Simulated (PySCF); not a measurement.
Gas-phase reaction: 3 Al(CH3)2Cl → 2 Al(CH3)3 + AlCl2 + Cl

Method: PySCF energies plus ideal-gas RRHO corrections (1 bar). † marks an energy on the PBE0/def2-TZVP geometry and frequencies; other levels use their own. CCSD(T) freezes the core. 6-31G* has spherical d functions here. Open shells (unrestricted): AlCl2 (multiplicity 2), Cl (multiplicity 2, electronic degeneracy 6); the rest are closed-shell singlets. Spin-orbit splitting is ignored; it lowers the true energy and changes the entropy of Cl. B3LYP is the form with VWN-RPA correlation. Methyl groups turn as free rotors in Al(CH3)2Cl, Al(CH3)3. Al(CH3)2Cl: computed as isolated molecules; such fragments, hydroxides, amides, oligomers or adducts are transient or little studied in the gas. CCSD(T) isn't extrapolated to the basis-set limit. The harmonic model lacks anharmonicity and excited electronic states, which grow with temperature; levels with a mode under 35 cm⁻¹ are left out.

```tsv
level	ΔE electronic, kJ	ΔH°(298 K), kJ	ΔS°(298 K), J/K	ΔG°(1400 K), kJ
B3LYP/6-31G*	515	509	118	345
CCSD(T)/def2-SVP†	515	509	118	344
HF/6-31G*	432	425	118	260
PBE/def2-SVP	535	530	118	365
PBE/def2-TZVP†	526	520	118	355
r2SCAN/def2-TZVP†	534	528	118	364
ωB97M-V/def2-TZVP†	552	546	118	381
ωB97X-V/def2-TZVP†	547	542	118	377
```
ΔH° is lowest at HF/6-31G* and highest at ωB97M-V/def2-TZVP†. No reference value is set beside these.
